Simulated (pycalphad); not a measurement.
Computed with pycalphad from the COST 507 light-alloy database (1999), at 1 atm. No gas phase is included, though pure Mg would boil below 1127 °C. The database dates from 1999; later assessments differ in places, in temperatures and in the compounds included. The system is extrapolated from its subsystems; higher-order compounds may be missing. Amounts are mole fractions of atoms. Kinetics are ignored, which matters at the lower temperatures.

### Question
Give the equilibrium state of Mg-9.52Al-1.51Cr-2.29Cu (at.%) at 77 °C.

### Answer
hcp, fraction 0.836, with 0.05 Al, <0.01 Cr, <0.01 Cu at.%; AL4CR, fraction 0.075, with 80.0 Al, 20.0 Cr, no Cu at.%; LAVES_C36, fraction 0.052, with 35.6 Al, <0.01 Cr, 31.1 Cu at.%; QPHASE, fraction 0.037, with 43.8 Al, no Cr, 18.8 Cu at.%.

### Question
Give the equilibrium state of Mg-9.52Al-1.51Cr-2.29Cu (at.%) at 1127 °C.

### Answer
liquid, fraction 0.980, with 9.1 Al, 0.06 Cr, 2.3 Cu at.%; bcc, fraction 0.020, with 28.4 Al, 71.6 Cr, <0.01 Cu at.%.

Database names, with the compositions (at.%) that they take in these runs: LAVES_C36: Al 35 Mg 33 Cu 31; AL4CR: Al 80 Cr 20; QPHASE: Al 44 Mg 38 Cu 19. An entry "none" or "no" means that the model of the phase leaves that element out.
